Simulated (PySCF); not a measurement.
Gas-phase reaction: 2 H3SiCCH + 6 H → Si(CH3)4 + SiH2

Energies from PySCF (xtb for GFN2), thermal terms from the rigid-rotor harmonic-oscillator model, ideal gas at 1 bar. † marks an energy on the PBE0/def2-TZVP geometry and frequencies; other levels use their own. CCSD(T) freezes the core. 6-31G* has spherical d functions here. Open shells (unrestricted): H (multiplicity 2); the rest are closed-shell singlets. GFN2 has no spin-polarisation term. B3LYP is the form with VWN-RPA correlation. CCSD(T) isn't extrapolated to the basis-set limit. The harmonic model lacks anharmonicity and excited electronic states, which grow with temperature; levels with a mode under 35 cm⁻¹ are left out. Internal rotation in Si(CH3)4 is treated as a harmonic vibration of one conformer, which makes the entropy rough.

| level | ΔE electronic, kJ | ΔH°(298 K), kJ | ΔS°(298 K), J/K | ΔG°(2000 K), kJ |
|---|---|---|---|---|
| B3LYP/6-31G* | -1904 | -1742 | -659 | -295 |
| CCSD(T)/def2-SVP† | -1816 | -1657 | -660 | -213 |
| GFN2-xTB | -2003 | -1834 | -654 | -382 |
| M06-2X/def2-TZVP† | -1874 | -1715 | -660 | -271 |
| r2SCAN/def2-TZVP† | -1875 | -1716 | -660 | -272 |
| ωB97X-V/def2-TZVP† | -1898 | -1739 | -660 | -295 |
ΔH° is lowest at GFN2-xTB and highest at CCSD(T)/def2-SVP†. No reference value is set beside these.
